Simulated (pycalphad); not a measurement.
Computed with pycalphad from the COST 507 light-alloy database (1999), at 1 atm. The database dates from 1999; later assessments differ in places, in temperatures and in the compounds included. Phase fractions are per mole of atoms.

### Question
Give the equilibrium state of Al-14.87Li-1.99Cu (at.%) at 607 °C.

### Answer
LIQUID, fraction 0.594, with 17.6 Li, 3.2 Cu at.%; FCC_A1, fraction 0.406, with 10.8 Li, 0.17 Cu at.%.

### Question
Give the equilibrium state of Al-14.87Li-1.99Cu (at.%) at 507 °C.

### Answer
```
T = 780.00 K, P = 101325 Pa, N = 1 mol of atoms
G = -35427 J/mol, H = 7784 J/mol, S = 55.40 J/(mol K)  (SER reference)
chemical potentials (J/mol): Al -29990, Li -58885, Cu -87327
phase             fraction      x(Al)      x(Li)      x(Cu)
FCC_A1              0.8323     0.8841     0.1142     0.0018
ALCULI_T2           0.1677     0.5700     0.3200     0.1100
```

Database names, with the compositions (at.%) that they take in these runs: ALCULI_T2: Al 57 Li 32 Cu 11. FCC_A1 is fcc.
